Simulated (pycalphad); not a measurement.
**Effect of Al content in Mn-Al**

Source of the numbers: pycalphad with the COST 507 light-alloy database (1999); pressure 1 atm. The database dates from 1999; later assessments differ in places, in temperatures and in the compounds included. Phase fractions are per mole of atoms.

```tsv
alloy	liquidus (°C)	first solid	solidus (°C)	phases at 602 °C
Mn-0.25Al (at.%)	___	bcc	___	α-Mn 1.00
Mn-1Al (at.%)	1254	bcc	1251	α-Mn 1.00
Mn-1.5Al (at.%)	1258	bcc	1254	α-Mn 1.00
Mn-3Al (at.%)	1268	bcc	1262	α-Mn 0.87, β-Mn 0.13
```

Problem. What belongs in the gaps?

Solution. 
- Mn-0.25Al (at.%), liquidus (°C): 1248
- Mn-0.25Al (at.%), solidus (°C): 1247
